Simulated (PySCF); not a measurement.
dichlorodifluoromethane (CCl2F2), SMILES FC(F)(Cl)Cl. Atoms are numbered in the order given.

```xyz
5

F      0.0000     1.0764    -1.1254
C      0.0000     0.0000    -0.3457
F      0.0000    -1.0764    -1.1254
Cl    -1.4698     0.0000     0.6568
Cl     1.4698     0.0000     0.6568
```

Coordinates come from a B3LYP-D3(BJ)/def2-SVP optimisation.

Computed with M06-2X/def2-TZVP in PySCF.

Symmetry labels are those of the subgroup C2v that the program uses (full group C2v).

Computed valence orbital energies around the gap with their symmetry:
```json
[
 {"orbital": "HOMO−7", "symmetry": "A2", "energy (eV)": "-15.99"},
 {"orbital": "HOMO−6", "symmetry": "B2", "energy (eV)": "-15.19"},
 {"orbital": "HOMO−5", "symmetry": "A1", "energy (eV)": "-15.04"},
 {"orbital": "HOMO−4", "symmetry": "B1", "energy (eV)": "-12.98"},
 {"orbital": "HOMO−3", "symmetry": "A1", "energy (eV)": "-12.06"},
 {"orbital": "HOMO−2", "symmetry": "B2", "energy (eV)": "-11.73"},
 {"orbital": "HOMO−1", "symmetry": "A2", "energy (eV)": "-11.25"},
 {"orbital": "HOMO", "symmetry": "B1", "energy (eV)": "-10.87"},
 {"orbital": "LUMO", "symmetry": "A1", "energy (eV)": "0.16"},
 {"orbital": "LUMO+1", "symmetry": "B1", "energy (eV)": "1.66"},
 {"orbital": "LUMO+2", "symmetry": "B2", "energy (eV)": "3.42"},
 {"orbital": "LUMO+3", "symmetry": "A1", "energy (eV)": "3.71"}
]
```
